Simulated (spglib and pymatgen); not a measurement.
Here is the system:

```yaml
crystal:
  lattice:
    - [0.00000, 4.60070, 4.60070]
    - [4.60070, 0.00000, 4.60070]
    - [4.60070, 4.60070, 0.00000]
  atoms:
    - { symbol: Cs, position: [0.25000, 0.25000, 0.25000] }
    - { symbol: Cs, position: [0.75000, 0.75000, 0.75000] }
    - { symbol: Na, position: [0.50000, 0.50000, 0.50000] }
    - { symbol: Y, position: [0.00000, 0.00000, 0.00000] }
    - { symbol: F, position: [0.76072, 0.76072, 0.23928] }
    - { symbol: F, position: [0.23928, 0.23928, 0.76072] }
    - { symbol: F, position: [0.23928, 0.76072, 0.76072] }
    - { symbol: F, position: [0.76072, 0.23928, 0.23928] }
    - { symbol: F, position: [0.76072, 0.23928, 0.76072] }
    - { symbol: F, position: [0.23928, 0.76072, 0.23928] }
```

Q: Find the space group, the conventional cell and the occupied Wyckoff positions.

A: Cubic, point group m-3m, Pearson symbol cF40; the primitive cell holds 10 atoms. Sites, in one of the equivalent choices of origin:

Space group Fm-3m (No. 225); a = 9.2014 Å, b = 9.2014 Å, c = 9.2014 Å, α = 90.00°, β = 90.00°, γ = 90.00°

```json
[
 {"atom": "Cs", "site": "8c", "symmetry": "-43m", "x": "0.2500", "y": "0.2500", "z": "0.2500"},
 {"atom": "Na", "site": "4b", "symmetry": "m-3m", "x": "0.5000", "y": "0.5000", "z": "0.5000"},
 {"atom": "Y", "site": "4a", "symmetry": "m-3m", "x": "0.0000", "y": "0.0000", "z": "0.0000"},
 {"atom": "F", "site": "24e", "symmetry": "4m.m", "x": "0.0000", "y": "0.0000", "z": "0.2393"}
]
```

The structure is the DFT-relaxed one (GGA, GGA+U or r2SCAN) of Materials Project entry mp-13925. (spglib and pymatgen; tolerance 0.01 Å.)
